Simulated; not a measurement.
# Reaction energy: levels of theory

We look at the reaction energy. Reaction: 4 TiO2 (rutile) → Ti4O7 (P-1) + 1/2 O2 (gas). Negative: the products are lower in energy.

Ti4O7 (P-1), 22 atoms in the cell; metallic (partly filled levels) with PBE; spin state with PBE: parallel moments, net moment 1.7 μB a cell. Conventional cell: a = 5.627 Å, b = 6.944 Å, c = 7.171 Å, α = 64.19°, β = 71.07°, γ = 75.10°.

TiO2 (rutile, P4₂/mnm), 6 atoms in the cell; spin state with PBE: run without spin. Conventional cell: a = b = 4.6433 Å, c = 2.9639 Å, α = β = γ = 90.00°.

Setting: static, neutral cells (PAW) whose structures rest at the PBE level. The program runs with its default PAW set. Other levels take these structures, unless marked own geometry. The lattices are those relaxed with PBE, so at other levels the solids can be strained, which adds to the spread. Larger cells are relaxed from a start prepared with the learned potential CHGNet, on a coarser mesh till forces fall under 0.03 eV/Å, which some starts already meet. A dispersion term (D3(BJ), or D4 for r2SCAN) was computed beside these levels and is taken off wherever the name lacks it. The PAW files were made for PBE and serve at the other functionals too. Space groups of crystals are read within 0.01 Å. No search over spin orders was made beyond those shown. Where moments are parallel, another order may lie lower. The state moves with the level: Ti4O7 (P-1) has a net moment of 1.5 μB with PBEsol and 1.7 μB with PBE. The state moves with the level: Ti4O7 (P-1) has a net moment of 1.9 μB with RPBE and 1.7 μB with PBE. The state moves with the level: Ti4O7 (P-1) has a net moment of 3.9 μB with r2SCAN+D4 and 1.7 μB with PBE. The state moves with the level: Ti4O7 (P-1) has a net moment of 3.9 μB with r2SCAN (own geometry) and 1.7 μB with PBE.

```json
[
 {"Method": "PBE", "value (eV)": "3.49"},
 {"Method": "PBE+D3(BJ)", "value (eV)": "3.52"},
 {"Method": "PBEsol", "value (eV)": "3.53"},
 {"Method": "RPBE", "value (eV)": "___"},
 {"Method": "r2SCAN+D4", "value (eV)": "3.92"},
 {"Method": "r2SCAN (own geometry)", "value (eV)": "3.86"}
]
```

Question: Complete the blanks.

Answer: 
- RPBE, value (eV): 3.30

The levels shown span 0.62 eV, from RPBE (3.30) to r2SCAN+D4 (3.92).

Rough cost of one single point on Ti4O7 (P-1), against PBEsol's on the same shared machine and with each level's own mesh and cutoff: r2SCAN about 3 times.
